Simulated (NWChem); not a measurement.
```json
[
 {"": "A", "SMILES": "CC1CC1", "formula": "C4H8", "geometry optimised at": "PBE0/def2-SVP"},
 {"": "B", "SMILES": "C1=NCN=C1", "formula": "C3H4N2", "geometry optimised at": "PBE0/def2-SVP"},
 {"": "C", "SMILES": "C(=O)COC", "formula": "C3H6O2", "geometry optimised at": "B3LYP/6-31G* (spherical d)"},
 {"": "D", "SMILES": "C=CCC", "formula": "C4H8", "geometry optimised at": "PBE0/def2-SVP"}
]
```

### Question
Rank by dipole moment, lowest first, as NWChem gives it at PW6B95/def2-TZVP. Flexible species stand in one conformer each, which need not be the lowest.

### Answer
A (0.13 D), D (0.40 D), B (1.21 D), C (2.13 D)
